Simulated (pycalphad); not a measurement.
## Effect of Al content in Sn-Al

All values are pycalphad results on the COST 507 light-alloy database (1999) (1 atm), not direct measurements. The data set is of 1999 and partly superseded. Amounts are mole fractions of atoms.

```tsv
alloy	liquidus (K)	first solid	solidus (K)	phases at 640 K
Sn-15.95Al (at.%)	[?]	FCC_A1	502	[?]
Sn-47.85Al (at.%)	840	FCC_A1	502	LIQUID 0.57, FCC_A1 0.43
Sn-63.8Al (at.%)	860	FCC_A1	502	FCC_A1 0.60, LIQUID 0.40
Sn-95.7Al (at.%)	909	FCC_A1	502	FCC_A1 0.95, LIQUID 0.05
```

**Question.** Some entries are withheld; supply them.

**Answer.** 
- Sn-15.95Al (at.%), liquidus (K): 710
- Sn-15.95Al (at.%), phases at 640 K: LIQUID 0.92, FCC_A1 0.08

FCC_A1 is fcc.
